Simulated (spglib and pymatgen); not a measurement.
**Cs2AgMoF6 in Fm-3m**

```cif
data_Ag4Cs8F24Mo4
_chemical_formula_sum 'Cs8 Ag4 Mo4 F24'
_space_group_name_H-M_alt 'Fm-3m'
_space_group_IT_number 225
_space_group_name_Hall '-F 4 2 3'
_cell_length_a 9.17850
_cell_length_b 9.17850
_cell_length_c 9.17850
_cell_angle_alpha 90.000
_cell_angle_beta 90.000
_cell_angle_gamma 90.000
loop_
_atom_site_label
_atom_site_type_symbol
_atom_site_symmetry_multiplicity
_atom_site_Wyckoff_symbol
_atom_site_fract_x
_atom_site_fract_y
_atom_site_fract_z
_atom_site_occupancy
Cs1 Cs 8 c 0.25000 0.25000 0.25000 1
Ag1 Ag 4 b 0.50000 0.50000 0.50000 1
Mo1 Mo 4 a 0.00000 0.00000 0.00000 1
F1 F 24 e 0.00000 0.00000 0.22761 1
```

Task: How many optical modes are there at Γ, of which symmetry, and which show in IR and Raman spectra?

Result: Point group m-3m, 10 atoms in the primitive cell, 30 modes. Γ = A1g + Eg + T1g + 2T2g + 5T1u + T2u. Acoustic: T1u. IR active: 4T1u. Raman active: A1g + Eg + 2T2g. Silent: T1g + T2u. (Labels as in phonopy's character tables, standard setting.)

Structure: Materials Project mp-1113226, relaxed with DFT. By spglib and pymatgen, symprec 0.01 Å.
